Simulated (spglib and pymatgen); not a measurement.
Simulated powder pattern, Cu Kα1, λ = 1.54056 Å (kinematic, ideal powder, no thermal factors, no anomalous dispersion; the 14 strongest lines at most, above 1 %, up to 2θ = 90°):

```tsv
2θ (°)	I/Imax (%)
26.48	75
29.67	83
30.90	69
32.53	38
34.12	41
38.71	32
39.44	100
39.95	49
42.78	21
43.47	41
48.89	20
53.18	29
57.13	25
62.08	20
```

Q: To which candidate does the pattern belong?
(A) Y3MnB7, Cmcm (No. 63), a = 3.4421 Å, b = 15.7521 Å, c = 9.3254 Å, α = β = γ = 90.00°
(B) Y2Mn2O7, Fd-3m, origin choice 1 (No. 227), a = b = c = 9.9013 Å, α = β = γ = 90.00°
(C) Y3Ni13B2, P6/mmm (No. 191), a = b = 4.9326 Å, c = 10.8520 Å, α = β = 90.00°, γ = 120.00°
(D) Y2Mn5Co12, R-3m, hexagonal axes (No. 166), a = b = 8.2718 Å, c = 12.0674 Å, α = β = 90.00°, γ = 120.00°

A: A, Y3MnB7, Cmcm (No. 63), a = 3.4421 Å, b = 15.7521 Å, c = 9.3254 Å, α = β = γ = 90.00°

Other candidates: Y2Mn2O7, DFT-relaxed, Materials Project mp-18831; Y2Mn5Co12, DFT-relaxed, Materials Project mp-1188794; Y3Ni13B2, DFT-relaxed, Materials Project mp-567863.

Coordinates from mp-1192224 of the Materials Project (computed, not measured). (spglib and pymatgen; tolerance 0.01 Å.)
